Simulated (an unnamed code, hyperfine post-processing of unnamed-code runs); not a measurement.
# Li4Co3TeO8: isotropic lines and sites in a paramagnetic 7Li spectrum

Calculated values: DFT, PBEsol+U, plane-wave PAW, default files (PAW set soft_2), collinear spin, scalar-relativistic (unnamed code), contact and point-dipole shifts scaled to 320 K with Θ = 0 K (a pure Curie law); spin-only moments, above the ordering temperature.

```cif
data_structure
_symmetry_space_group_name_H-M 'P 1'
_symmetry_Int_Tables_number 1
_cell_length_a 6.0146
_cell_length_b 6.0146
_cell_length_c 6.0146
_cell_angle_alpha 60.953
_cell_angle_beta 60.953
_cell_angle_gamma 60.953
_cell_volume 157.15
loop_
_atom_site_label
_atom_site_type_symbol
_atom_site_fract_x
_atom_site_fract_y
_atom_site_fract_z
_atom_site_occupancy
Te1 Te 0.00000 0.00000 0.00000 1
Co2 Co 0.50000 0.00000 0.50000 1
Co3 Co 0.00000 0.50000 0.50000 1
Co4 Co 0.50000 0.50000 0.00000 1
O5 O 0.22926 0.77364 0.22926 1
O6 O 0.77364 0.22926 0.22926 1
O7 O 0.22926 0.22926 0.77364 1
O8 O 0.77074 0.22636 0.77074 1
O9 O 0.73841 0.73841 0.73841 1
O10 O 0.22636 0.77074 0.77074 1
O11 O 0.77074 0.77074 0.22636 1
O12 O 0.26159 0.26159 0.26159 1
Li13 Li 0.00000 0.50000 0.00000 1
Li14 Li 0.50000 0.00000 0.00000 1
Li15 Li 0.00000 0.00000 0.50000 1
Li16 Li 0.50000 0.50000 0.50000 1
```

7Li MAS at 7.05 T (116.7 MHz), 40 kHz, 320 K; contact and dipolar shift alone, no orbital or quadrupolar part; lines under 1.5 % of the strongest are left out. NMR lines, with heights relative to the strongest:

| position (ppm) | intensity |
| --- | --- |
| -1737.5 | 1.6 |
| -1394.7 | 10 |
| -1051.8 | 35 |
| -832.1 | 1.8 |
| -708.9 | 32 |
| -489.3 | 8.5 |
| -366.1 | 17 |
| -146.4 | 28 |
| -23.2 | 3.8 |
| 196.4 | 65 |
| 319.6 | 19 |
| 539.3 | 100 |
| 662.5 | 12 |
| 882.2 | 67 |
| 1005.4 | 9.1 |
| 1225.0 | 52 |
| 1348.2 | 3.5 |
| 1567.9 | 53 |
| 1910.7 | 38 |
| 2253.6 | 15 |
| 2596.5 | 4.5 |

Q: Find the isotropic shifts among the lines and assign them to the Li sites.

Sidebands are spaced by 343 ppm (the spinning rate over the resonance of 116.7 MHz). An isotropic line need not be the tallest: it is the area-weighted centre of its own family of sidebands, and the one that stays put when the rate is changed. Isotropic shifts: 882 ppm for atom 13 and the 2 atoms equivalent to it (10 Co through links of 89° (8) and 170 to 173° (6)), reduced anisotropy 1460 ppm; -366 ppm for atom 16 (6 Co through links of 84° (12)), reduced anisotropy 1775 ppm. The families' total areas stand as 3:1, which settles the match.

Measured cost of this study's runs, whether or not they are used above (unnamed code, Li4Co3TeO8, 16 atoms), all on 4 threads of Arm Neoverse V2, shared host:

| run | level | k-mesh | cutoff | runs | wall time |
| --- | --- | --- | --- | --- | --- |
| relaxation of atoms and fields at the nuclei | PBEsol+U, spin-polarised | 4×4×4 | 420 eV | 1 | 19 s |
| SCF and fields at the nuclei | PBEsol+U, spin-polarised | 5×5×5 | 420 eV | 2 | 16 to 39 s each |
| SCF and fields at the nuclei | r2SCAN+U, spin-polarised | 5×5×5 | 500 eV | 1 | 33 s |
| SCF and fields at the nuclei | LDA+U, spin-polarised | 5×5×5 | 420 eV | 1 | 13 s |
| SCF and fields at the nuclei (altered settings) | PBEsol+U, spin-polarised | 5×5×5 | 420 eV | 1 | 15 s |
| SCF and fields at the nuclei (altered settings) | PBE+U, spin-polarised | 5×5×5 | 420 eV | 1 | 15 s |

[Logs are printed without paths, hosts, clocks, repeated set-up lines and the standing remarks that a program may print on its own settings, such as how far it seeks lower states.]

[Hosts, paths, dates, database ids (printed as entryN), source tags and the programs' standing remarks are cut or masked in the printed files.]
